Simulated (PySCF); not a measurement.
Gas-phase reaction: InCl3 + 2 InF → 3 InCl + F2

Energies from PySCF, thermal terms from the rigid-rotor harmonic-oscillator model, ideal gas at 1 bar. † marks an energy on the PBE0/def2-TZVP geometry and frequencies; other levels use their own. MP2 freezes the core. All species are closed-shell singlets. In: scalar-relativistic def2 core potential, no spin-orbit coupling. MP2 isn't extrapolated to the basis-set limit.

PBE0/def2-QZVP† gives ΔH°(298 K) = 561 kJ.

### Question
What do HF/def2-TZVP†, MP2/def2-TZVPP†, PBE/def2-SVP give?

### Answer
HF/def2-TZVP†: 596 kJ; MP2/def2-TZVPP†: 592 kJ; PBE/def2-SVP: 497 kJ. For scale, ΔH°(298 K) is 561 kJ at this level, 573 kJ at ωB97M-V/def2-TZVP†, and runs from 497 to 609 kJ over the 18 levels computed.
